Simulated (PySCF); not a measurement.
Sn(Et)(OH)2(OEt), SMILES CC[O][Sn]([OH])([OH])[CH2]C (C₄H₁₂O₃Sn) (GFN2-xTB optimised geometry):

```
20

C     -2.193    -2.813     0.992
C     -1.388    -2.037     2.021
O     -0.169    -1.550     1.541
Sn     0.135    -0.275     0.000
O     -0.308    -1.179    -1.702
O      2.103    -0.275     0.000
C     -0.793     1.733     0.000
C     -0.151     2.645    -1.015
H     -2.473    -2.157     0.171
H     -3.091    -3.219     1.449
H     -1.592    -3.624     0.591
H     -1.112    -2.700     2.850
H     -2.000    -1.224     2.433
H      0.423    -1.678    -2.067
H      2.473    -0.725     0.760
H     -0.682     2.110     1.016
H     -1.847     1.568    -0.218
H     -0.268     2.255    -2.021
H     -0.629     3.624    -0.966
H      0.910     2.771    -0.817
```

Calculation: PySCF 2.14.0 with PBE0/def2-SVP, def2 effective core potentials past Kr.

**Question.** What are the frontier orbital energies and the dipole moment?

**Answer.** HOMO-2 -8.08 eV, HOMO-1 -7.50 eV, HOMO -7.32 eV, LUMO -0.70 eV, LUMO+1 0.82 eV; dipole moment 2.02 D.

On the same geometry PySCF 2.14.0 with PBE/def2-SVP, def2 effective core potentials past Kr gives HOMO-2 -6.34 eV, HOMO-1 -5.96 eV, HOMO -5.69 eV, LUMO -1.63 eV, LUMO+1 0.00 eV; dipole moment 1.82 D.
